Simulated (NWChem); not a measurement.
CHF2NOSi; SMILES F[Si]1(F)N=CO1

```xyz
7

F     -0.0269     1.2739     1.2773
Si    -0.0674     0.3247     0.0000
F     -0.0269     1.2739    -1.2773
N     -1.0998    -1.0880     0.0000
C      0.0255    -1.7069     0.0000
O      1.1392    -0.9024     0.0000
H      0.2021    -2.7923     0.0000
```
Atoms are numbered in this order, from 1.

All runs: NWChem. Coordinates come from a PBE0/def2-SVP optimisation. Level: M05-2X/def2-SVP with SMD (1 M gas to 1 M solution), gas-phase geometry. Reactions with the solvent are ignored.

### Question
Predict the results for solvent water. Quantities: solvation free energy (kcal/mol); cavity-dispersion-structure term (kcal/mol); dipole in solution (D).

### Answer
The solvation free energy (kcal/mol) comes out as -4.2 and the cavity-dispersion-structure term (kcal/mol) is 2.6. The dipole in solution (D) is 1.69.
